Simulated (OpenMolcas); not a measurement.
# Convergence of the spin-orbit step for [EuF6]3-

System: [EuF6]3-, a model complex in vacuum: octahedral, Eu–F 2.26 Å; shape imposed, not necessarily the one it adopts; 4f6.

```xyz
7

Eu     0.0000     0.0000     0.0000
F      2.2620     0.0000     0.0000
F     -2.2620     0.0000     0.0000
F      0.0000     2.2620     0.0000
F      0.0000    -2.2620     0.0000
F      0.0000     0.0000     2.2620
F      0.0000     0.0000    -2.2620
```

Common level: state-averaged CASSCF(6,7) on the 4f orbitals, ANO-RCC-VDZP on Eu and ANO-RCC-VDZ on F, scalar-relativistic DKH2, RICD integrals (OpenMolcas).

Spin-orbit RASSI and SINGLE_ANISO on CASSCF energies, with different sets of spin-free states. Levels are above the lowest one; g and D belong to the lowest multiplet, D without its spin-spin part.

```
spin-free states coupled  spin-orbit states        lowest levels (cm⁻¹)  χT at 300 K (cm³ K/mol)  relative time of the spin-orbit step
------------------------  -----------------  --------------------------  -----------------------  ------------------------------------
7 septets                                49   228, 580, 763, 1370, 1440                     1.68                                     1
7 septets + 13 quintets                 114  370, 949, 1160, 2020, 2070                     1.33                                     5
7 septets + 28 quintets                 189  370, 940, 1150, 1960, 2040                     1.33                                    10
7 septets + 42 quintets                 259  369, 940, 1140, 1960, 2020                     1.33                                    20
```

Times are rough, from shared cores. No ligand orbital and no second metal shell is active in the minimal space. All energies are vertical, at one fixed geometry that need not be a minimum. CASSCF on this space leaves out dynamic correlation. Anions stand alone here, with no counter-ions or solvent. Lower spins are CI roots on the orbitals of the highest spin, cut at a set number of roots.
